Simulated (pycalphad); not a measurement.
Freezing of Mg-Al-Cu alloys with rising Cu

Computed with pycalphad from the COST 507 light-alloy database (1999), at 1 atm. The data set is of 1999 and partly superseded. Amounts are mole fractions of atoms.

Scheil-Gulliver runs (no diffusion in the solid, steps of 2 K) beside full equilibrium.

| alloy | liquidus (K) | Scheil, half solid (K) | Scheil, 80 % solid (K) | Scheil, invariant end (K) | liquid left at that end | equilibrium solidus (K) |
|---|---|---|---|---|---|---|
| Mg-11.5Al-0.84Cu (at.%) | 852 | 799 | at the invariant end | 698 | 0.21 | 708 |
| Mg-11.5Al-1.27Cu (at.%) | 850 | 794 | 709 | 698 | 0.17 | 715 |
| Mg-11.5Al-1.69Cu (at.%) | 847 | 788 | 715 | 698 | 0.15 | 722 |
| Mg-11.5Al-3.38Cu (at.%) | (withheld) | (withheld) | (withheld) | 698 | (withheld) | (withheld) |
| Mg-11.5Al-5.07Cu (at.%) | 826 | 774 | 738 | 698 | 0.09 | 740 |

Question: Complete the blanks.

Answer: 
- Mg-11.5Al-3.38Cu (at.%), liquidus (K): 837
- Mg-11.5Al-3.38Cu (at.%), Scheil, half solid (K): 766
- Mg-11.5Al-3.38Cu (at.%), Scheil, 80 % solid (K): 727
- Mg-11.5Al-3.38Cu (at.%), liquid left at that end: 0.11
- Mg-11.5Al-3.38Cu (at.%), equilibrium solidus (K): 730
